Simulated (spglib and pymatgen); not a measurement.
# ZnF2 in Pbcn

Space group Pbcn (No. 60); a = 4.6814 Å, b = 5.6562 Å, c = 5.1429 Å, α = β = γ = 90.00°

| atom | site | symmetry | x | y | z |
|---|---|---|---|---|---|
| Zn | 4c | .2. | 0.0000 | 0.1626 | 0.7500 |
| F | 8d | 1 | 0.2315 | 0.1115 | 0.4194 |

Decompose the zone-centre vibrations into irreducible representations and say which are IR or Raman active.

Point group mmm, 12 atoms in the primitive cell, 36 modes. Γ = 4Ag + 5B1g + 4B2g + 5B3g + 4Au + 5B1u + 4B2u + 5B3u. Acoustic: B1u + B2u + B3u. IR active: 4B1u + 3B2u + 4B3u. Raman active: 4Ag + 5B1g + 4B2g + 5B3g. Silent: 4Au. (Labels as in phonopy's character tables, standard setting.)

Coordinates from mp-7709 of the Materials Project (computed, not measured). (spglib and pymatgen; tolerance 0.01 Å.)
